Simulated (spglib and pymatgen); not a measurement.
**Nd2Co5B2 in P6₃/mmc**

Space group P6₃/mmc (No. 194); a = 5.182 Å, b = 5.182 Å, c = 20.108 Å, α = 90.00°, β = 90.00°, γ = 120.00°

```tsv
atom	site	symmetry	x	y	z
Nd	4f	3m.	0.3333	0.6667	0.0209
Nd	4f	3m.	0.3333	0.6667	0.1746
Co	2a	-3m.	0.0000	0.0000	0.0000
Co	6h	mm2	0.3359	0.1680	0.2500
Co	12k	.m.	0.3210	0.1605	0.1085
B	4e	3m.	0.0000	0.0000	0.1789
B	4f	3m.	0.6667	0.3333	0.1746
```

### Question
Describe the stacking of atomic layers parallel to (100) and the surface mesh of an ideal cut.

### Answer
Surface mesh 5.182 Å × 20.108 Å, angle 90.0°, area 104.19 Å². The stacking repeats (up to a lateral shift) every 4.487 Å. Layers (atoms within 0.1 Å grouped), per mesh:

| layer | height (Å) | atoms | gap to next (Å) |
|---|---|---|---|
| 1 | 0.02 | Co3 B2 Nd4 | 0.75 |
| 2 | 0.78 | Co6 | 0.73 |
| 3 | 1.51 | B4 Co2 | 0.73 |
| 4 | 2.24 | Co6 | 0.75 |
| 5 | 2.99 | Co3 B2 Nd4 | 1.52 |

Structure: Materials Project mp-1198836, relaxed with DFT. Worked out with spglib and pymatgen to 0.01 Å.
